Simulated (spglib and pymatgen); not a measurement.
A powder of Y₂CoRu₃ is trigonal.

Simulated powder pattern, Cu Kα, λ = 1.54184 Å (kinematic, ideal powder, no thermal factors, no anomalous dispersion; the 18 strongest lines at most, above 1 %, up to 2θ = 90°):

```csv
2θ (°),I/Imax (%)
20.78,17
33.98,18
34.17,45
40.08,84
40.16,100
40.33,51
41.98,72
42.29,23
48.95,12
60.93,17
64.99,23
65.11,23
65.29,19
71.51,31
71.96,30
85.29,9.4
85.45,11
86.74,16
```

Task: What lattice and cell parameters give these lines?

Result: Centring R, a = 5.2771 Å, b = 5.2771 Å, c = 12.8222 Å, α = 90.00°, β = 90.00°, γ = 120.00°. Lines: 20.78° (0003), 33.98° (1 1 -2 0), 34.17° (1 0 -1 4), 40.08° (0 2 -2 1), 40.16° (1 1 -2 3), 40.33° (0 1 -1 5), 41.98° (2 0 -2 2), 42.29° (0006), 48.95° (0 2 -2 4), 60.93° (2 1 -3 4), 64.99° (3 0 -3 3)+(0 3 -3 3), 65.11° (1 2 -3 5), 65.29° (0 2 -2 7), 71.51° (2 2 -4 0), 71.96° (2 0 -2 8), 85.29° (4 0 -4 1), 85.45° (3 1 -4 5), 86.74° (2 2 -4 6). The structure behind the pattern has space group R-3m, hexagonal axes (No. 166); the lines alone need not fix it.

The structure is the DFT-relaxed one (GGA, GGA+U or r2SCAN) of Materials Project entry mp-1216066. (spglib and pymatgen; tolerance 0.01 Å.)
